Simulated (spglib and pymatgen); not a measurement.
## LaPr(CoP)$_{4}$ structure problem

```xyz
10
Lattice="3.8166 0.0000 0.0000 0.0000 3.8166 0.0000 0.0000 0.0000 10.8509" Properties=species:S:1:pos:R:3 pbc="T T T"
La     1.9083     1.9083     5.4254
Pr     0.0000     0.0000     0.0000
Co     1.9083     0.0000     2.6843
Co     1.9083     0.0000     8.1666
Co     0.0000     1.9083     2.6843
Co     0.0000     1.9083     8.1666
P      1.9083     1.9083     1.5409
P      1.9083     1.9083     9.3099
P      0.0000     0.0000     7.0277
P      0.0000     0.0000     3.8232
```

Question: Reduce this cell to its standard setting and name the space group.

Answer: Tetragonal, point group 4/mmm, Pearson symbol tP10; the primitive cell holds 10 atoms. Sites, in one of the equivalent choices of origin:

Space group P4/mmm (No. 123); a = b = 3.8166 Å, c = 10.8509 Å, α = β = γ = 90.00°

```tsv
atom	site	symmetry	x	y	z
La	1d	4/mmm	0.5000	0.5000	0.5000
Pr	1a	4/mmm	0.0000	0.0000	0.0000
Co	4i	2mm.	0.0000	0.5000	0.2474
P	2h	4mm	0.5000	0.5000	0.1420
P	2g	4mm	0.0000	0.0000	0.3523
```

Coordinates from mp-1222832 of the Materials Project (computed, not measured). Analysis: spglib and pymatgen, 0.01 Å.
